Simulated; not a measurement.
**Ti2P3H7NO13 (P2_13) (104 atoms): geometry optimisation**

How does Ti2P3H7NO13 (P2_13) (104 atoms) relax, and what do bonds, charges and levels look like afterwards?

Main program and level: unnamed code; Kohn-Sham DFT, revPBE+D4, PAW (set soft_2), plane waves.

## Step 1: Starting point

The cell holds 104 atoms: 8 Ti, 28 H, 12 P, 4 N and 52 O. Its edges and angles: a = 9.938 Å, b = 9.938 Å, c = 9.938 Å, α = 90.0°, β = 90.0°, γ = 90.0°. It derives from Ti2P3H7NO13 (P2_13), repeated 1×1×1. Ti2P3H7NO13, space group P2_13, structure from the Crystallography Open Database, 1 x 1 x 1 conventional cells; positions as listed.

Before any run, some limits are plain. The main run has no spin polarisation, so moments on Ti can't form in it, and no Hubbard term.

## Step 2: Single point at the start

A single point comes first, to see the forces before anything moves.

The input, input.yaml:

```yaml
crystal:
  lattice:
    - [9.9384, 0.0, 0.0]
    - [0.0, 9.9384, 0.0]
    - [0.0, 0.0, 9.9384]
  atoms:
    - { symbol: Ti, position: [0.0849, 0.0849, 0.0849] }
    - { symbol: Ti, position: [0.4151, 0.9151, 0.5849] }
    - { symbol: Ti, position: [0.9151, 0.5849, 0.4151] }
    - { symbol: Ti, position: [0.5849, 0.4151, 0.9151] }
    [... 94 atom lines left out ...]
    - { symbol: O, position: [0.7042, 0.006, 0.0365] }
    - { symbol: O, position: [0.2958, 0.506, 0.4635] }
    - { symbol: O, position: [0.2143, 0.2857, 0.7143] }
    - { symbol: O, position: [0.2857, 0.7143, 0.2143] }
    - { symbol: O, position: [0.7857, 0.7857, 0.7857] }
    - { symbol: O, position: [0.7143, 0.2143, 0.2857] }
kpoints:
  mp_grid: { grid: [2, 2, 2] }
hamiltonian:
  xc: revpbe
  dispersion: d4
scf:
  occupations: { method: fermi_dirac, width: 0.05 }
output:
  forces: true
```

Command:

```
$ dft run input.yaml --threads 4 --pin off --max-ram 8192MiB --backend cpu --events-out ev --progress --plain --runs-dir out
```

It took 40 s on 4 threads of Arm Neoverse V2, shared host; peak memory 6.1 GiB.

Numbers from this run:

- free energy: -60745.0388 eV
- free energy per atom: -584.0869 eV/atom
- SCF cycles: 13
- r.m.s. force component: 3.107 eV/Å
- longest force: 12.34 eV/Å
- Fermi energy: 7.9 eV

The r.m.s. force component of 3.1 eV/Å sets the starting point.

Neighbours are counted within 1.21 Å (O-H), 1.93 Å (O-P), 2.64 Å (O-Ti), 1.27 Å (H-N).

Length of the force by element and coordination:

```tsv
element	coordination	atoms	mean length of the force (eV/Å)	spread	least	most
H	all	28	10.1	1.72	8.15	12.3
N	all	4	1.03	0	1.03	1.03
O	all	52	0.927	0.511	0.421	2.34
O	2	48	0.809	0.320	0.421	1.20
O	3	4	2.34	0	2.34	2.34
P	all	12	0.918	0	0.918	0.918
Ti	all	8	0.254	0.0092	0.245	0.263
```

## Step 3: Relaxation

With the cell held, the atoms are moved downhill towards a nearby minimum.

input.yaml, as its differences from that of step 2:

```diff
@@ -16 +16,4 @@
   forces: true
+relax:
+  f_tol: 0.05
+  max_steps: 76
```

The job ended after 5.2 min (4 threads; peak memory 6.2 GiB).

The steps of the relaxation:

```tsv
step	energy less that of the first step (eV)	largest force component (eV/Å)
1	0.0000	10.4860
2	-18.7581	2.0700
3	-21.2264	0.4169
4	-22.2863	0.4201
5	-22.8882	0.1949
6	-22.8927	0.1937
7	-22.9817	0.2370
8	-22.9948	0.3627
9	-23.0232	0.0547
10	-23.0232	0.0547
11	-23.0251	0.0310
```

The atoms that moved most (Å):

```tsv
atom	dx	dy	dz	length
H28	-0.278	-0.533	0.593	0.844
H27	0.278	0.533	0.593	0.844
H31	0.593	0.278	0.533	0.844
H32	0.593	-0.278	-0.533	0.844
H35	0.533	0.593	0.278	0.844
H36	-0.533	0.593	-0.278	0.844
H29	-0.593	-0.278	0.533	0.844
H25	-0.278	0.533	-0.593	0.844
```

The relaxation changed the energy by -221 meV/atom, and atoms moved by 0.33 Å r.m.s., 0.84 Å at most.

## Step 4: Local order after relaxation

Density 2.83 g/cm³, 9.439 Å³ an atom.

Pair distribution functions g(r), in bins of 0.2 Å:

```tsv
r (Å)	total	O-O	O-H	O-P	O-Ti	O-N	H-H
1.00	1.93	0.00	3.06	0.00	0.00	0.00	0.00
1.20	0.00	0.00	0.00	0.00	0.00	0.00	0.00
1.40	0.00	0.00	0.00	0.00	0.00	0.00	0.00
1.60	2.72	0.00	1.22	12.70	0.00	0.00	12.80
1.80	0.26	0.00	0.96	0.00	0.00	0.00	0.00
2.00	0.89	0.00	0.00	0.00	11.55	0.00	0.00
2.20	0.17	0.00	0.62	0.00	0.00	0.00	0.00
2.40	0.14	0.56	0.00	0.00	0.00	0.00	0.00
2.60	1.55	3.71	1.40	0.00	0.00	0.00	0.00
2.80	1.25	2.64	1.27	0.00	0.00	2.73	0.00
3.00	0.86	0.77	1.05	0.00	0.00	4.76	0.00
3.20	1.08	1.01	2.15	0.70	0.00	2.17	0.00
3.40	1.05	0.59	1.15	0.64	0.00	0.00	0.00
3.60	0.87	0.00	0.24	2.27	0.88	1.81	1.82
3.80	1.17	0.23	1.81	1.55	2.31	0.00	0.00
4.00	1.25	1.96	1.23	2.32	0.73	0.00	0.76
4.20	1.10	0.40	1.29	1.31	2.54	0.43	0.67
4.40	1.21	1.26	0.83	0.80	2.92	0.00	0.61
4.60	0.80	0.81	0.76	0.36	0.17	2.08	1.72
4.80	0.68	1.19	0.56	0.66	0.51	0.99	0.51
5.00	0.97	1.23	1.16	0.59	0.00	1.80	1.44
5.20	1.19	1.93	0.87	1.10	0.43	2.52	1.32
5.40	0.78	0.48	1.00	1.05	0.00	0.80	1.66
5.60	1.13	0.99	1.12	1.44	1.08	0.00	1.50
5.80	1.08	0.82	1.35	0.45	1.35	1.33	1.41
6.00	0.72	0.68	0.80	0.84	1.56	0.00	0.33
6.20	1.02	0.99	0.76	1.17	1.46	1.15	0.92
6.40	1.08	1.11	0.94	1.66	1.10	0.00	1.17
```

## Step 5: Single point at the relaxed geometry

One more single point at the end of the walk gives the fuller output and checks the residual forces.

The input, input.yaml:

```yaml
crystal:
  lattice:
    - [9.9384, 0.0, 0.0]
    - [0.0, 9.9384, 0.0]
    - [0.0, 0.0, 9.9384]
  atoms:
    - { symbol: Ti, position: [0.08695, 0.08695, 0.08695] }
    - { symbol: Ti, position: [0.41305, 0.91305, 0.58695] }
    - { symbol: Ti, position: [0.91305, 0.58695, 0.41305] }
    - { symbol: Ti, position: [0.58695, 0.41305, 0.91305] }
    [... 94 atom lines left out ...]
    - { symbol: O, position: [0.70487, 0.01746, 0.04979] }
    - { symbol: O, position: [0.29513, 0.51746, 0.45021] }
    - { symbol: O, position: [0.18447, 0.31553, 0.68447] }
    - { symbol: O, position: [0.31553, 0.68447, 0.18447] }
    - { symbol: O, position: [0.81553, 0.81553, 0.81553] }
    - { symbol: O, position: [0.68447, 0.18447, 0.31553] }
kpoints:
  mp_grid: { grid: [2, 2, 2] }
hamiltonian:
  xc: revpbe
  dispersion: d4
scf:
  occupations: { method: fermi_dirac, width: 0.05 }
output:
  forces: true
  stress: true
  populations: true
  dos:
    method: { smearing: { sigma: 0.15 } }
    de: 0.1
    projected: { site_lists: { H: [H], "N": ["N"], O: [O], P: [P], Ti: [Ti] } }
  eigenvalues: true
  write_density: true
  write_potential: true
  volumetric_format: npy
```

Elapsed: 69 s, on 4 threads; peak memory 6.1 GiB; 4.5 min of CPU time.

Numbers from this run:

```
free energy                             : -60768.0638 eV
free energy per atom                    : -584.3083 eV/atom
SCF cycles                              : 12
pressure                                : -0.1278 GPa
r.m.s. force component                  : 0.01044 eV/Å
longest force                           : 0.03471 eV/Å
Fermi energy                            : 7.571 eV
levels partly filled by over 2 per cent : 41
spilling of the projection              : 0.0119
```

Löwdin charges by element (they lack the spilled electrons, 0.059 e an atom on average):

```tsv
element	coordination	atoms	mean charge (e)	spread	least	most
H	all	28	0.364	0.0283	0.336	0.397
N	all	4	-0.484	0	-0.484	-0.484
O	all	52	-0.752	0.072	-0.774	-0.503
P	all	12	2.16	0	2.16	2.16
Ti	all	8	1.38	0.0158	1.36	1.40
```

States in the cell by windows of 1 eV, zero at the Fermi level; the larger projections on atomic orbitals stand beside the total:

```tsv
from (eV)	to (eV)	total	O p	Ti d
-18	-12	0.0	0.0	0.0
-12	-11	28.8	17.9	0.7
-11	-10	34.0	9.2	0.7
-10	-9	15.3	9.6	0.9
-9	-8	56.4	39.4	2.8
-8	-7	9.5	7.9	0.2
-7	-6	45.3	38.8	3.3
-6	-5	66.4	59.6	2.4
-5	-4	47.9	44.2	2.0
-4	-3	32.4	31.4	0.4
-3	-1	0.0	0.0	0.0
-1	0	3.7	0.3	3.1
0	1	44.3	5.4	36.9
1	2	5.7	0.5	3.9
2	3	26.5	3.5	18.1
3	4	2.4	0.2	0.1
4	5	6.7	0.7	0.1
```

Between -26 and -18 eV lie 112 more states.

The stored curve holds about 452 of the 516 electrons; the rest, give or take the few that broadening carries across the Fermi level, lie in deeper levels below its range.

The levels nearest the highest filled one (over half full), pooled over k-points and spins:

```tsv
level less the highest filled one (eV)	occupation
-3.51	2
-3.51	2
0	1.10
0	1.10
0	1.10
0	1.10
0.0158	0.947
0.0158	0.947
0.0306	0.802
0.0306	0.802
0.0353	0.757
0.0353	0.757
```

Mean Löwdin charges: H +0.36, N -0.48, O -0.75, P +2.16, Ti +1.38 e (they miss 1.2 % of the electrons, so they add up to more than the cell's charge). Within 0.4 eV of the Fermi level the largest share is Ti d (85 % of the projected weight).

## Step 6: What came out

```yaml
energy_change_in_the_relaxation: -221.4 meV/atom
r_m_s_displacement: 0.326 Å
largest_displacement: 0.844 Å
free_energy_per_atom: -584.3083 eV/atom
density: 2.826 g/cm³
pressure: -0.1278 GPa
r_m_s_force_component: 0.01044 eV/Å
wall_time_of_the_3_dft_runs: 7 min
```

What this shows: Relaxation lowers the energy by 221 meV/atom and moves atoms by 0.33 Å r.m.s.; the r.m.s. force component goes from 3.1 to 0.010 eV/Å. From the first step to the last the energy fell by 23.025 eV, and the largest move was 0.84 Å (H27, with 11 other atoms within 2 % of it). 41 levels are partly filled, by over 2 % (on the run's k-points): no clear gap opens at this level.

Caveats: Forces of over 1 eV/Å at the start, largest on H, show that the listed positions lie far from a minimum at this level.

[Logs are printed without paths, hosts, clocks, repeated set-up lines and the standing remarks that a program may print on its own settings, such as how far it seeks lower states.]

[Hosts, paths, dates, database ids (printed as entryN), source tags and the programs' standing remarks are cut or masked in the printed files.]
